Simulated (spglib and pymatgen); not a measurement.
Space group Pnma (No. 62); a = 7.6660 Å, b = 14.7193 Å, c = 7.7259 Å, α = β = γ = 90.00°

```
atom  site  symmetry       x       y       z
----  ----  --------  ------  ------  ------
Y       4c       .m.  0.2185  0.2500  0.4972
Y       8d         1  0.3831  0.1157  0.1591
Y       8d         1  0.0356  0.1029  0.8255
Ge      4c       .m.  0.1604  0.7500  0.3632
Ge      4c       .m.  0.0876  0.2500  0.1177
Ge      8d         1  0.2254  0.0456  0.4711
```

Question: List all atoms of the conventional cell.

Answer: 36 atoms, in fractional coordinates:

| atom | x | y | z |
|---|---|---|---|
| Y | 0.2185 | 0.2500 | 0.4972 |
| Y | 0.2815 | 0.7500 | 0.9972 |
| Y | 0.7185 | 0.2500 | 0.0028 |
| Y | 0.7815 | 0.7500 | 0.5028 |
| Y | 0.1169 | 0.6157 | 0.6591 |
| Y | 0.1169 | 0.8843 | 0.6591 |
| Y | 0.3831 | 0.1157 | 0.1591 |
| Y | 0.3831 | 0.3843 | 0.1591 |
| Y | 0.6169 | 0.6157 | 0.8409 |
| Y | 0.6169 | 0.8843 | 0.8409 |
| Y | 0.8831 | 0.1157 | 0.3409 |
| Y | 0.8831 | 0.3843 | 0.3409 |
| Y | 0.0356 | 0.1029 | 0.8255 |
| Y | 0.0356 | 0.3971 | 0.8255 |
| Y | 0.4644 | 0.6029 | 0.3255 |
| Y | 0.4644 | 0.8971 | 0.3255 |
| Y | 0.5356 | 0.1029 | 0.6745 |
| Y | 0.5356 | 0.3971 | 0.6745 |
| Y | 0.9644 | 0.6029 | 0.1745 |
| Y | 0.9644 | 0.8971 | 0.1745 |
| Ge | 0.1604 | 0.7500 | 0.3632 |
| Ge | 0.3396 | 0.2500 | 0.8632 |
| Ge | 0.6604 | 0.7500 | 0.1368 |
| Ge | 0.8396 | 0.2500 | 0.6368 |
| Ge | 0.0876 | 0.2500 | 0.1177 |
| Ge | 0.4124 | 0.7500 | 0.6177 |
| Ge | 0.5876 | 0.2500 | 0.3823 |
| Ge | 0.9124 | 0.7500 | 0.8823 |
| Ge | 0.2254 | 0.0456 | 0.4711 |
| Ge | 0.2254 | 0.4544 | 0.4711 |
| Ge | 0.2746 | 0.5456 | 0.9711 |
| Ge | 0.2746 | 0.9544 | 0.9711 |
| Ge | 0.7254 | 0.0456 | 0.0289 |
| Ge | 0.7254 | 0.4544 | 0.0289 |
| Ge | 0.7746 | 0.5456 | 0.5289 |
| Ge | 0.7746 | 0.9544 | 0.5289 |

Structure: Materials Project mp-13360, relaxed with DFT. (spglib and pymatgen; tolerance 0.01 Å.)
